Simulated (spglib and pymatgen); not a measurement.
TeBr6: tetragonal, a = 7.4280 Å, b = 7.4280 Å, c = 11.0806 Å, α = 90.00°, β = 90.00°, γ = 90.00°.

Q: Compute d for (232) and (-1 3 0) and their interplanar angle.

A: d(232) = 1.931 Å, d(-1 3 0) = 2.349 Å, angle between normals 54.9°; both lie in the zone [-6 -2 9].

Q: Compute d for (-1 1 1) and (2 3 -1) and their interplanar angle.

A: d(-1 1 1) = 4.746 Å, d(2 3 -1) = 2.025 Å, angle between normals 84.5°; both lie in the zone [-4 1 -5].

Q: Compute d for (1 -1 1) and (-2 3 1) and their interplanar angle.

A: d(1 -1 1) = 4.746 Å, d(-2 3 1) = 2.025 Å, angle between normals 142.5°; both lie in the zone [-4 -3 1].

Structure: Materials Project mp-1104734, relaxed with DFT. (spglib and pymatgen; tolerance 0.01 Å.)
